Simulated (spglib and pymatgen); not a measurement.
```cif
data_Ca4F20Ti4
_chemical_formula_sum 'Ca4 Ti4 F20'
_space_group_name_H-M_alt 'C2/c'
_space_group_IT_number 15
_space_group_name_Hall '-C 2yc'
_cell_length_a 9.08929
_cell_length_b 6.61311
_cell_length_c 7.67064
_cell_angle_alpha 90.000
_cell_angle_beta 114.762
_cell_angle_gamma 90.000
loop_
_atom_site_label
_atom_site_type_symbol
_atom_site_symmetry_multiplicity
_atom_site_Wyckoff_symbol
_atom_site_fract_x
_atom_site_fract_y
_atom_site_fract_z
_atom_site_occupancy
Ca1 Ca 4 e 0.00000 0.54220 0.25000 1
Ti1 Ti 4 a 0.00000 0.00000 0.00000 1
F1 F 8 f 0.22912 0.02026 0.11846 1
F2 F 4 e 0.00000 0.09612 0.75000 1
F3 F 8 f 0.01097 0.30132 0.46952 1
```

**Question.** Do the factor-group analysis of the Γ-point phonons.

**Answer.** Point group 2/m, 14 atoms in the primitive cell, 42 modes. Γ = 8Ag + 10Bg + 11Au + 13Bu. Acoustic: Au + 2Bu. IR active: 10Au + 11Bu. Raman active: 8Ag + 10Bg. Silent: none. (Labels as in phonopy's character tables, standard setting.)

Structure: Materials Project mp-8395, relaxed with DFT. By spglib and pymatgen, symprec 0.01 Å.
